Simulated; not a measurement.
Potential energy curve for SMILES CCl (CH3Cl), singlet. The C1–H5 bond (C1 also carries Cl, H, H; H5 carries nothing else) is pulled apart rigidly from the PBE0/def2-TZVP optimised geometry.

- RKS-PBE = unnamed code with restricted PBE/cc-pVTZ
- UKS-PBE = unrestricted PBE/cc-pVTZ run with an electronic-structure code
- UKS-PBE0 = unrestricted PBE0/cc-pVTZ
- MRCISD+Q = FIC MRCISD+Q on CASSCF(2,2)/cc-pVTZ, frozen core

Energies relative to the lowest point of each curve near equilibrium, in kcal/mol; the last columns give the difference from MRCISD+Q:

```csv
R / Å,RKS-PBE,UKS-PBE,UKS-PBE0,MRCISD+Q,RKS-PBE − MRCISD+Q,UKS-PBE − MRCISD+Q,UKS-PBE0 − MRCISD+Q
0.89,23.7,23.7,22.8,22.6,1.1,1.1,0.2
0.91,18.4,18.4,17.6,17.4,1.1,1.1,0.2
0.99,5.0,5.0,4.4,4.3,0.6,0.6,0.1
1.01,3.1,3.1,2.7,2.6,0.5,0.5,0.1
1.05,0.8,0.8,0.6,0.5,0.3,0.3,0.0
1.09,0.0,0.0,0.0,0.0,0.0,0.0,0.0
1.12,0.2,0.2,0.4,0.4,-0.2,-0.2,0.0
1.15,1.0,1.0,1.4,1.4,-0.4,-0.4,0.0
1.20,3.4,3.4,4.1,4.1,-0.8,-0.8,-0.1
1.24,6.0,6.0,7.0,7.0,-1.0,-1.0,0.0
1.35,15.3,15.3,17.2,17.1,-1.8,-1.8,0.1
1.48,28.3,28.3,31.3,30.8,-2.5,-2.5,0.5
1.61,41.7,41.7,45.8,44.7,-3.0,-3.0,1.1
1.78,58.1,58.1,64.0,61.3,-3.2,-3.2,2.6
1.99,75.8,75.8,83.7,78.2,-2.4,-2.4,5.5
2.21,91.1,90.9,96.5,91.2,-0.1,-0.4,5.3
2.40,101.8,98.7,102.4,98.9,2.8,-0.3,3.4
2.67,113.6,104.2,106.5,105.6,8.0,-1.5,0.8
2.95,122.6,106.6,108.3,109.1,13.5,-2.6,-0.9
3.24,129.3,107.6,109.0,110.8,18.5,-3.2,-1.8
3.88,137.9,108.3,109.6,111.9,26.0,-3.6,-2.3
```

RKS-PBE is furthest from MRCISD+Q at 3.88 (26.0 kcal/mol, above); its mean absolute difference over the points is 4.2 kcal/mol.

UKS-PBE is furthest from MRCISD+Q at 3.88 (-3.6 kcal/mol, below); its mean absolute difference over the points is 1.4 kcal/mol.

UKS-PBE0 is furthest from MRCISD+Q at 1.99 (5.5 kcal/mol, above); its mean absolute difference over the points is 1.2 kcal/mol.

The restricted form behind RKS-PBE keeps the bonding electrons paired and can't separate into open-shell fragments. The unrestricted determinant behind UKS-PBE is spin-contaminated at 2.21 to 3.88 Å (<S²> up to 1.0, against 0.00 for a pure singlet). The unrestricted determinant behind UKS-PBE0 is spin-contaminated at 1.99 to 3.88 Å (<S²> up to 1.0, against 0.00 for a pure singlet).
